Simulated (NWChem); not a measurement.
```csv
,SMILES,formula,geometry optimised at
A,[SiH2](NC)C,C2H9NSi,PBE0/def2-SVP
B,O1[SiH2][C@@H](O)C1,C2H6O2Si,B3LYP/6-31G* (spherical d)
C,O=CCO[SiH3],C2H6O2Si,B3LYP/6-31G* (spherical d)
D,N([SiH3])CC,C2H9NSi,PBE0/def2-SVP
```

Task: Rank by dipole moment, lowest first, as NWChem gives it at PBE0/def2-TZVP. Flexible species stand in one conformer each, which need not be the lowest.

Result: A (0.87 D), D (1.25 D), B (2.39 D), C (3.39 D)
